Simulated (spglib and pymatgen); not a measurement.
```cif
data_Al6NdPr
_chemical_formula_sum 'Pr1 Nd1 Al6'
_space_group_name_H-M_alt 'P-6m2'
_space_group_IT_number 187
_space_group_name_Hall 'P -6 2'
_cell_length_a 6.54379
_cell_length_b 6.54379
_cell_length_c 4.59900
_cell_angle_alpha 90.000
_cell_angle_beta 90.000
_cell_angle_gamma 120.000
loop_
_atom_site_label
_atom_site_type_symbol
_atom_site_symmetry_multiplicity
_atom_site_Wyckoff_symbol
_atom_site_fract_x
_atom_site_fract_y
_atom_site_fract_z
_atom_site_occupancy
Pr1 Pr 1 a 0.00000 0.00000 0.00000 1
Nd1 Nd 1 d 0.33333 0.66667 0.50000 1
Al1 Al 3 k 0.38992 0.19496 0.50000 1
Al2 Al 3 j 0.52770 0.05540 0.00000 1
```

Problem. Compute the powder pattern for Mo Kα radiation (λ = 0.71073 Å).

Solution. Simulated powder pattern, Mo Kα, λ = 0.71073 Å (kinematic, ideal powder, no thermal factors, no anomalous dispersion; the 30 strongest lines at most, above 1 %, up to 2θ = 45°):

| 2θ (°) | d (Å) | I/Imax (%) | hkl |
|---|---|---|---|
| 7.19 | 5.667 | 16 | (1 0 -1 0) |
| 11.42 | 3.571 | 90 | (1 0 -1 1) |
| 12.47 | 3.272 | 47 | (1 1 -2 0) |
| 14.41 | 2.834 | 25 | (2 0 -2 0) |
| 16.94 | 2.412 | 100 | (2 0 -2 1) |
| 17.78 | 2.300 | 21 | (0002) |
| 19.10 | 2.142 | 17 | (2 1 -3 0) |
| 21.09 | 1.942 | 24 | (2 1 -3 1) |
| 21.69 | 1.889 | 8.8 | (3 0 -3 0) |
| 21.78 | 1.881 | 22 | (1 1 -2 2) |
| 22.96 | 1.786 | 14 | (2 0 -2 2) |
| 25.09 | 1.636 | 19 | (2 2 -4 0) |
| 26.21 | 1.567 | 13 | (2 1 -3 2) |
| 27.65 | 1.487 | 24 | (3 1 -4 1) |
| 27.79 | 1.480 | 8.4 | (1 0 -1 3) |
| 28.18 | 1.460 | 8.2 | (3 0 -3 2) |
| 30.43 | 1.354 | 13 | (4 0 -4 1) |
| 30.56 | 1.348 | 18 | (2 0 -2 3) |
| 30.92 | 1.333 | 20 | (2 2 -4 2) |
| 33.00 | 1.251 | 13 | (3 2 -5 1) |
| 33.13 | 1.247 | 6.3 | (2 1 -3 3) |
| 33.40 | 1.237 | 7.1 | (4 1 -5 0) |
| 37.79 | 1.097 | 9.0 | (3 1 -4 3) |
| 38.09 | 1.089 | 9.3 | (4 1 -5 2) |
| 39.84 | 1.043 | 9.9 | (4 2 -6 1) |
| 39.94 | 1.040 | 5.5 | (4 0 -4 3) |
| 41.90 | 0.994 | 6.7 | (5 1 -6 1) |
| 42.00 | 0.992 | 5.9 | (3 2 -5 3) |
| 42.28 | 0.985 | 5.3 | (3 3 -6 2) |
| 44.39 | 0.941 | 5.8 | (2 2 -4 4) |

Coordinates from mp-1219721 of the Materials Project (computed, not measured). (spglib and pymatgen; tolerance 0.01 Å.)
